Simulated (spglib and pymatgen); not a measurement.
CrAg(PSe3)2: a form to analyse

Space group C2 (No. 5); a = 6.3812 Å, b = 11.0522 Å, c = 7.3506 Å, α = 90.00°, β = 106.23°, γ = 90.00°

| atom | site | symmetry | x | y | z |
|---|---|---|---|---|---|
| Cr | 2a | 2 | 0.0000 | 0.3337 | 0.0000 |
| Ag | 2a | 2 | 0.0000 | 0.6669 | 0.0000 |
| P | 4c | 1 | 0.0508 | 0.9997 | 0.1573 |
| Se | 4c | 1 | 0.2223 | 0.3429 | 0.7585 |
| Se | 4c | 1 | 0.2135 | 0.1785 | 0.2418 |
| Se | 4c | 1 | 0.2420 | 0.4787 | 0.2409 |

List the strongest reflections for Cu Kα radiation (λ = 1.54184 Å).

Simulated powder pattern, Cu Kα, λ = 1.54184 Å (kinematic, ideal powder, no thermal factors, no anomalous dispersion; the 30 strongest lines at most, above 1 %, up to 2θ = 90°):

| 2θ (°) | d (Å) | I/Imax (%) | hkl |
|---|---|---|---|
| 12.54 | 7.058 | 67 | (001) |
| 23.17 | 3.840 | 6.0 | (111) |
| 25.24 | 3.529 | 27 | (002) |
| 26.63 | 3.347 | 7.6 | (-1 1 2) |
| 28.27 | 3.157 | 16 | (130) |
| 28.33 | 3.150 | 10 | (-2 0 1) |
| 29.15 | 3.063 | 9.2 | (200) |
| 29.28 | 3.050 | 19 | (-1 3 1) |
| 30.05 | 2.974 | 7.2 | (022) |
| 32.70 | 2.739 | 100 | (131) |
| 32.72 | 2.737 | 6.2 | (-2 2 1) |
| 32.93 | 2.720 | 49 | (-2 0 2) |
| 33.65 | 2.663 | 5.8 | (112) |
| 41.01 | 2.201 | 4.8 | (132) |
| 44.23 | 2.048 | 4.3 | (-1 5 1) |
| 44.24 | 2.047 | 17 | (202) |
| 44.59 | 2.032 | 33 | (-1 3 3) |
| 45.15 | 2.008 | 4.5 | (310) |
| 49.48 | 1.842 | 45 | (-3 3 1)+(060) |
| 51.69 | 1.768 | 7.7 | (133) |
| 51.82 | 1.764 | 11 | (004) |
| 60.44 | 1.532 | 6.3 | (400) |
| 60.72 | 1.525 | 12 | (-2 6 2) |
| 68.52 | 1.369 | 6.6 | (262) |
| 74.08 | 1.280 | 7.5 | (333)+(-3 5 4) |
| 74.46 | 1.274 | 5.8 | (064) |
| 74.85 | 1.269 | 5.8 | (-3 3 5) |
| 78.04 | 1.225 | 7.6 | (135) |
| 78.54 | 1.218 | 4.8 | (-2 0 6)+(510) |
| 81.90 | 1.176 | 4.6 | (191)+(006) |

Structure: Materials Project mp-1226281, relaxed with DFT. Analysis: spglib and pymatgen, 0.01 Å.
